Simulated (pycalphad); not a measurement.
Effect of Li content in Al-Li-Mg

Computed with pycalphad from the COST 507 light-alloy database (1999), at 1 atm. These are 1990s assessments: newer ones move some temperatures and phases. Phase fractions are per mole of atoms.

| alloy | liquidus (K) | first solid | solidus (K) | phases at 580 K |
|---|---|---|---|---|
| Al-3.42Li-1.03Mg (at.%) | (withheld) | fcc | (withheld) | (withheld) |
| Al-6.83Li-1.03Mg (at.%) | 925 | fcc | 907 | fcc 0.95, ALLI 0.05 |
| Al-10.25Li-1.03Mg (at.%) | 920 | fcc | 887 | fcc 0.87, ALLI 0.13 |
| Al-13.67Li-1.03Mg (at.%) | 912 | fcc | 860 | fcc 0.79, ALLI 0.21 |
| Al-20.5Li-1.03Mg (at.%) | 888 | fcc | 847 | fcc 0.62, ALLI 0.38 |

Some entries are withheld; supply them.


- Al-3.42Li-1.03Mg (at.%), liquidus (K): 929
- Al-3.42Li-1.03Mg (at.%), solidus (K): 917
- Al-3.42Li-1.03Mg (at.%), phases at 580 K: fcc 1.00

Database names, with the compositions (at.%) that they take in these runs: ALLI: Al 52-54 Li 46-48.
